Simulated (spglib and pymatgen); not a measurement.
Space group P6₃/mmc (No. 194); a = 6.013 Å, b = 6.013 Å, c = 9.063 Å, α = 90.00°, β = 90.00°, γ = 120.00°

```json
[
 {"atom": "Ca", "site": "4f", "symmetry": "3m.", "x": "0.3333", "y": "0.6667", "z": "0.0593"},
 {"atom": "Mg", "site": "2a", "symmetry": "-3m.", "x": "0.0000", "y": "0.0000", "z": "0.0000"},
 {"atom": "Ag", "site": "6h", "symmetry": "mm2", "x": "0.3379", "y": "0.1689", "z": "0.2500"}
]
```

Task: Compute the powder pattern for Mo Kα radiation (λ = 0.71073 Å).

Result: Simulated powder pattern, Mo Kα, λ = 0.71073 Å (kinematic, ideal powder, no thermal factors, no anomalous dispersion; the 30 strongest lines at most, above 1 %, up to 2θ = 45°):

| 2θ (°) | I/Imax (%) | hkl |
|---|---|---|
| 9.00 | 43 | (0002) |
| 9.03 | 23 | (1 0 -1 1) |
| 11.93 | 7.0 | (1 0 -1 2) |
| 15.63 | 31 | (1 0 -1 3) |
| 15.69 | 19 | (2 0 -2 0) |
| 16.31 | 40 | (1 1 -2 2) |
| 16.33 | 100 | (2 0 -2 1) |
| 18.05 | 17 | (0004) |
| 18.11 | 20 | (2 0 -2 2) |
| 20.76 | 26 | (2 0 -2 3) |
| 22.70 | 4.0 | (2 1 -3 2) |
| 24.00 | 7.0 | (2 0 -2 4) |
| 24.89 | 14 | (2 1 -3 3) |
| 25.33 | 11 | (3 0 -3 2) |
| 27.21 | 4.8 | (0006) |
| 27.35 | 21 | (2 2 -4 0) |
| 27.64 | 27 | (2 0 -2 5) |
| 28.84 | 12 | (2 2 -4 2) |
| 31.56 | 6.6 | (2 0 -2 6) |
| 31.65 | 7.1 | (3 1 -4 3) |
| 32.01 | 13 | (4 0 -4 1) |
| 32.96 | 16 | (2 2 -4 4) |
| 34.58 | 5.4 | (4 0 -4 3) |
| 35.70 | 6.1 | (2 0 -2 7) |
| 37.31 | 4.6 | (3 2 -5 3) |
| 37.62 | 5.7 | (4 1 -5 2) |
| 38.96 | 8.8 | (2 2 -4 6) |
| 39.27 | 8.4 | (4 0 -4 5) |
| 42.60 | 9.9 | (4 2 -6 1) |
| 44.64 | 4.5 | (4 2 -6 3) |

The structure is the DFT-relaxed one (GGA, GGA+U or r2SCAN) of Materials Project entry mp-1227417. By spglib and pymatgen, symprec 0.01 Å.
